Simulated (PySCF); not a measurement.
Constitutional and geometric isomers with formula C2H2O2. Gas-phase values, no solvent. One relaxed conformer stands for each flexible species; it need not be the lowest. Strings in code marks are SMILES.

Calculation: PySCF with PBE-D3(BJ)/def2-TZVP // r2SCAN-D4/def2-TZVP. Delta-SCF ions had no search for a lower state. Excitations are Tamm–Dancoff values on a coarser integration grid. The basis has no diffuse functions, so Rydberg states are missing or too high.

```csv
species,HOMO–LUMO gap (eV),vertical ionisation energy (Delta-SCF) (eV),T1 excitation (TDA) (eV),S1 excitation (TDA) (eV)
`O=C1CO1`,5.46,10.76,5.12,5.69
`OC=C=O`,2.77,9.15,2.46,2.94
`O=CC=O` (O–C–C–O torsion 180°),1.96,9.92,1.62,2.21
```
